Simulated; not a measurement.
DFT, PBE, plane waves, its soft PAW files of 3 December: unreconstructed Si(100) slab of 6 layers, 1x1, S adatom, atoms displaced (Si6S), unrelaxed, 7 atoms. Basis and mesh were picked for this test and aren't claimed converged.

```json
{
  "cell": "3.84, 3.84, 18.39 Å; 90, 90, 90°",
  "distance_to_the_nearest_atom": "2.05 to 2.39 Å",
  "task": "single point",
  "k mesh": "6×6×1",
  "hamiltonian.xc": "pbe",
  "kind_of_files": "paw",
  "scf.occupations.method": "fermi_dirac",
  "scf.occupations.width": "0.1 eV",
  "output.forces": "true",
  "binding of workers (--pin)": "off",
  "k-point pools (--kpoint-pools)": "1",
  "memory maximum (--max-ram)": "8GiB",
  "accuracy": "medium (default)",
  "basis.precision": "auto (default)",
  "basis.xc_grid": "2 (default)",
  "scf.eigensolver.kind": "auto (default)",
  "scf.convergence.dr2_threshold": "1e-07 (default)",
  "scf.lower_state_search": "light (default)",
  "k-points after symmetry": "20",
  "bands_at_the_start": "22",
  "electrons": "30",
  "plane waves at Γ": "5333",
  "cutoff (eV)": "420",
  "FFT grid": "27×27×125",
  "symmetry_operations": "1"
}
```

Settings of this run: scf.mixing.algorithm = broyden, scf.mixing.preconditioner = kerker, scf.algorithm = auto; 4 threads.

```tsv
iteration	dr2 (eV)	Hψ
1	4.65e0	3447
2	1.25e0	1086
3	1.62e-1	750
4	3.79e-2	566
5	2.13e-2	480
6	2.05e-2	710
7	7.24e-3	440
8	4.47e-3	448
9	2.99e-3	461
10	2.95e-3	616
11	4.80e-4	465
12	3.48e-4	476
13	2.11e-4	609
14	1.15e-4	477
15	4.57e-5	517
16	1.07e-5	709
17	3.67e-6	512
18	1.21e-6	694
19	3.02e-7	761
20	1.04e-7	765
21	3.13e-8	1720
```

It converged after 21 SCF iterations.

Problem. The cycle is slow. Which setting should be changed?

Solution. Several could match; the one computed here: scf.mixing.preconditioner = auto (default) (10 SCF iterations), all else kept. The other changes of this size gave: scf.mixing.q_tf = 0.5 1/Å (13); scf.mixing.preconditioner = none (14); scf.mixing.algorithm = auto (default) (18); scf.mixing.q_tf = 1.5 1/Å (18). In that run the program took: scf.mixing.preconditioner LDOS, scf.eigensolver.kind band_cg, --slots 4. The change moves the result by: energy under 0.001 meV/atom, forces (largest component) 0.072 meV/Å. Counts are of single runs.

Keys are those of the program.
